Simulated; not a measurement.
HNa, triplet, at the geometry of the source list (a higher spin typed on purpose: for a closed-shell molecule this is an excited state); WB97M-V/STO-3G.

Input for the program:
Input for the program:
```yaml
crystal:
  periodic: [false, false, false]
  atoms:
    - {symbol: Na, position_ang: [0.43450000, 0.13180000, -0.63540000]}
    - {symbol: H, position_ang: [-0.43450000, -0.13180000, 0.63540000]}
basis:
  gaussian:
    orbitals: STO-3G
hamiltonian:
  xc: {name: wB97M-V}
magnetization: {spin_polarized: true, initial_magnetization: 2}
```

What the program printed (banner, timings and long lists left out):

```
Functional definition: wB97M-V
95 factors; integrals over basis functions are off by at most 1.0e-4 eV
48 factors; integrals over basis functions are off by at most 1.7e-6 eV
mean field evaluation 1: about -4366.5840 eV, gradient 1.8e0 eV
mean field evaluation 2: about -4366.6171 eV, gradient 6.9e-1 eV
mean field evaluation 4: about -4366.6228 eV, gradient 2.6e-1 eV
mean field evaluation 8: about -4366.6236 eV, gradient 1.7e-4 eV
mean field -4366.62362692 eV, -160.4704584856 hartree, gradient 6.8e-6 eV, S^2 2.000041; 0 other end points of the search recorded, 0 dependent functions left out
reference -4366.62364248 eV, -160.4704590572 hartree; 7, 5 occupied and 3, 5 virtual orbitals, 95 factors
Total energy: -4366.62364248 eV, -160.4704590572 hartree
```
